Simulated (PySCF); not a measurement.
Gas-phase reaction: Ga2H6 + 6 CH2 = 2 Ga(CH3)3

Method: PySCF energies plus ideal-gas RRHO corrections (1 bar). † marks an energy on the PBE0/def2-TZVP geometry and frequencies. Open shells (unrestricted): CH2 (multiplicity 3); the rest are closed-shell singlets. Ga: all electrons, no relativistic terms. Ga2H6: computed as isolated molecules; such fragments, hydroxides, amides, oligomers or adducts are transient or little studied in the gas.

M06-2X/def2-TZVP† gives ΔH°(298 K) = -2521 kJ.

Problem. What do BLYP/def2-TZVP†, ωB97X-V/def2-TZVP†, PBE0/def2-QZVP† give?

Solution. BLYP/def2-TZVP†: -2466 kJ; ωB97X-V/def2-TZVP†: -2602 kJ; PBE0/def2-QZVP†: -2502 kJ. For scale, ΔH°(298 K) is -2521 kJ at this level, -2565 kJ at ωB97M-V/def2-TZVP†, and runs from -2916 to -1677 kJ over the 18 levels computed.
